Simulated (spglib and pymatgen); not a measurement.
## Tb₂ZrS₅ structure problem

```cif
data_S20Tb8Zr4
_chemical_formula_sum 'Tb8 Zr4 S20'
_space_group_name_H-M_alt 'Pnma'
_space_group_IT_number 62
_space_group_name_Hall '-P 2ac 2n'
_cell_length_a 11.57731
_cell_length_b 7.77272
_cell_length_c 7.26874
_cell_angle_alpha 90.000
_cell_angle_beta 90.000
_cell_angle_gamma 90.000
loop_
_atom_site_label
_atom_site_type_symbol
_atom_site_symmetry_multiplicity
_atom_site_Wyckoff_symbol
_atom_site_fract_x
_atom_site_fract_y
_atom_site_fract_z
_atom_site_occupancy
Tb1 Tb 8 d 0.17870 0.00234 0.97715 1
Zr1 Zr 4 c 0.00642 0.75000 0.42260 1
S1 S 8 d 0.09371 0.03672 0.33883 1
S2 S 4 c 0.31773 0.25000 0.16720 1
S3 S 4 c 0.00287 0.75000 0.05104 1
S4 S 4 c 0.20816 0.25000 0.68945 1
```

Task: Which lines does a powder of this crystal give with Cu Kα radiation (λ = 1.54184 Å)?

Result: Simulated powder pattern, Cu Kα, λ = 1.54184 Å (kinematic, ideal powder, no thermal factors, no anomalous dispersion; the 30 strongest lines at most, above 1 %, up to 2θ = 90°):

| 2θ (°) | d (Å) | I/Imax (%) | hkl |
|---|---|---|---|
| 15.31 | 5.789 | 15 | (200) |
| 22.88 | 3.886 | 22 | (020) |
| 24.49 | 3.634 | 55 | (002) |
| 26.14 | 3.409 | 100 | (301) |
| 27.13 | 3.286 | 50 | (121) |
| 27.65 | 3.227 | 52 | (220) |
| 33.32 | 2.689 | 11 | (401) |
| 33.77 | 2.655 | 29 | (022) |
| 34.67 | 2.587 | 23 | (122) |
| 35.02 | 2.563 | 69 | (321) |
| 37.27 | 2.413 | 74 | (222) |
| 37.94 | 2.372 | 16 | (103) |
| 38.79 | 2.321 | 21 | (420) |
| 40.90 | 2.206 | 13 | (501) |
| 44.13 | 2.052 | 27 | (303) |
| 44.77 | 2.024 | 9.5 | (123) |
| 46.75 | 1.943 | 30 | (040) |
| 47.10 | 1.930 | 14 | (600) |
| 47.38 | 1.919 | 48 | (521) |
| 50.28 | 1.815 | 21 | (323) |
| 53.47 | 1.714 | 15 | (042) |
| 53.79 | 1.704 | 17 | (602) |
| 54.35 | 1.688 | 29 | (341) |
| 59.20 | 1.561 | 11 | (622) |
| 66.24 | 1.411 | 16 | (343) |
| 68.53 | 1.369 | 10 | (640) |
| 73.80 | 1.284 | 12 | (325) |
| 73.98 | 1.281 | 13 | (642)+(415) |
| 74.71 | 1.271 | 14 | (822) |
| 75.99 | 1.252 | 9.1 | (624) |

Coordinates from mp-1197252 of the Materials Project (computed, not measured). Analysis: spglib and pymatgen, 0.01 Å.
